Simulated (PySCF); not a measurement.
Gas-phase reaction: C3H8 + 2 H2 ⇌ 3 CH4

Computed with PySCF and rigid-rotor harmonic-oscillator thermochemistry at 1 bar. 'Table' is the NASA 1993 thermochemical table (part measured, part estimated). † marks an energy on the PBE0/def2-TZVP geometry and frequencies; other levels use their own. CCSD(T) freezes the core. All species are closed-shell singlets. B3LYP is the form with VWN-RPA correlation. CCSD(T) isn't extrapolated to the basis-set limit; its ΔH°(298 K) is -118.8 kJ in def2-SVP and -119.4 kJ in def2-TZVPP. The harmonic model lacks anharmonicity and excited electronic states, which grow with temperature; levels with a mode under 35 cm⁻¹ are left out. Internal rotation in C3H8 is treated as a harmonic vibration of one conformer, which makes the entropy rough.

```
level              ΔH°(298 K), kJ  minus table  ΔG°(2000 K), kJ
-----------------  --------------  -----------  ---------------
table                      -119.1            -           -125.1
B3LYP/def2-TZVP†           -134.1        -15.0           -137.4
BLYP/def2-TZVP†            -133.1        -14.0           -136.4
CCSD(T)/def2-SVP†          -118.8          0.3           -122.2
HF/def2-TZVP†              -147.0        -27.9           -150.3
M06-2X/def2-TZVP†          -111.5          7.6           -114.8
PBE/def2-TZVP†             -120.6         -1.5           -123.9
PBE0/def2-QZVP†            -126.5         -7.4           -129.8
PBE0/def2-TZVP             -124.2         -5.1           -127.6
r2SCAN/def2-TZVP†          -120.8         -1.7           -124.2
LDA/def2-TZVP†             -106.2         12.9           -109.5
```
